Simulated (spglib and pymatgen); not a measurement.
**Al(CoSi)₂: one structure**

Space group P-3m1 (No. 164); a = b = 3.889 Å, c = 4.588 Å, α = β = 90.00°, γ = 120.00°

```
atom  site  symmetry       x       y       z
----  ----  --------  ------  ------  ------
Al      1a      -3m.  0.0000  0.0000  0.0000
Co      2d       3m.  0.6667  0.3333  0.1621
Si      2d       3m.  0.3333  0.6667  0.3481
```

Problem. Compute the powder pattern for Cu Kα radiation (λ = 1.54184 Å).

Solution. Simulated powder pattern, Cu Kα, λ = 1.54184 Å (kinematic, ideal powder, no thermal factors, no anomalous dispersion; the 30 strongest lines at most, above 1 %, up to 2θ = 90°):

```csv
2θ (°),d (Å),I/Imax (%),hkl
19.35,4.588,27,(0001)
26.46,3.368,45,(1 0 -1 0)
32.99,2.715,34,(1 0 -1 1)+(0 1 -1 1)
39.28,2.294,2.8,(0002)
46.71,1.945,96,(1 1 -2 0)
47.98,1.896,100,(1 0 -1 2)+(0 1 -1 2)
51.01,1.790,12,(1 1 -2 1)
54.48,1.684,5.4,(2 0 -2 0)
58.37,1.581,5.8,(0 2 -2 1)+(2 0 -2 1)
62.63,1.483,3.8,(1 1 -2 2)
67.23,1.392,5.1,(0 1 -1 3)+(1 0 -1 3)
69.20,1.358,31,(0 2 -2 2)+(2 0 -2 2)
74.54,1.273,4.0,(2 1 -3 0)
77.87,1.227,4.3,(2 1 -3 1)+(1 2 -3 1)
79.78,1.202,1.0,(1 1 -2 3)
85.83,1.132,2.4,(2 0 -2 3)+(0 2 -2 3)
86.73,1.123,15,(3 0 -3 0)
87.67,1.113,32,(2 1 -3 2)+(1 2 -3 2)
89.96,1.091,2.0,(3 0 -3 1)+(0 3 -3 1)
```

The structure is the DFT-relaxed one (GGA, GGA+U or r2SCAN) of Materials Project entry mp-10010. By spglib and pymatgen, symprec 0.01 Å.
